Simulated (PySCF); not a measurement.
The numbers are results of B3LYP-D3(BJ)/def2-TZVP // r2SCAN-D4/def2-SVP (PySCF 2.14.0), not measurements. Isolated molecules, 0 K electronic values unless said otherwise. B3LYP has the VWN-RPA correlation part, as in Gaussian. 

Reference species: [W(F)6] (neutral, multiplicity 1).

```json
{
  "coordination_number": "6",
  "HOMO–LUMO gap": "7.47 eV",
  "charge on the central atom (Mulliken)": "1.84 e"
}
```

Changed species: [W(F)2(CH3)4] (4 of 6 F replaced by CH3; the reference has 0 of 6 F replaced by CH3).

Q: What does the change do to the coordination number, HOMO–LUMO gap and charge on the central atom (Mulliken)?

A: the coordination number is nearly the same; the HOMO–LUMO gap decreases by 2.61 eV, to 4.86 eV; the charge on the central atom (Mulliken) decreases by 0.55 e, to 1.29 e.
